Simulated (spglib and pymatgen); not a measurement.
```yaml
crystal:
  lattice:
    - [4.16927, 0.00000, 0.00000]
    - [-2.08464, 3.61069, 0.00000]
    - [0.00000, 0.00000, 6.59479]
  atoms:
    - { symbol: Dy, position: [0.00000, 0.00000, 0.00000] }
    - { symbol: Al, position: [0.66667, 0.33333, 0.35720] }
    - { symbol: Al, position: [0.33333, 0.66667, 0.64280] }
    - { symbol: Si, position: [0.66667, 0.33333, 0.73936] }
    - { symbol: Si, position: [0.33333, 0.66667, 0.26064] }
```

**Question.** Compute the reciprocal basis b1, b2, b3 (a_i·b_j = 2π δ_ij).

**Answer.** rows in 1/Å:
```
1.5070  0.8701  0.0000
0.0000  1.7402  0.0000
0.0000  0.0000  0.9527
```

Zone volume 2.499 Å⁻³.

**Question.** Reduce the Γ-centred 6×6×4 Monkhorst–Pack mesh by symmetry and time reversal: how many points are left?

**Answer.** 24 of 144.

The structure is the DFT-relaxed one (GGA, GGA+U or r2SCAN) of Materials Project entry mp-7121. (spglib and pymatgen; tolerance 0.01 Å.)
